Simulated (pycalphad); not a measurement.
CALPHAD calculation (pycalphad, COST 507 light-alloy database (1999)), 1 atm. The data set is of 1999 and partly superseded. Amounts are mole fractions of atoms. Diffusion is slow at the low end, where real alloys seldom reach equilibrium.

Question: Give the equilibrium state of Al-8.89Cu-3.82Mg (at.%) at 127 °C.

Answer: FCC_A1, fraction 0.696, with 0.01 Cu, 0.06 Mg at.%; ALCU_THETA, fraction 0.153, with 33.3 Cu, no Mg at.%; SPHASE, fraction 0.151, with 25.0 Cu, 25.0 Mg at.%.

Question: Give the equilibrium state of Al-8.89Cu-3.82Mg (at.%) at 527 °C.

Answer: FCC_A1, fraction 0.523, with 2.4 Cu, 1.7 Mg at.%; LIQUID, fraction 0.477, with 16.0 Cu, 6.2 Mg at.%.

Database names, with the compositions (at.%) that they take in these runs: ALCU_THETA: Al 67 Cu 32; SPHASE: Al 50 Cu 25 Mg 25. FCC_A1 is fcc. An entry "none" or "no" means that the model of the phase leaves that element out.
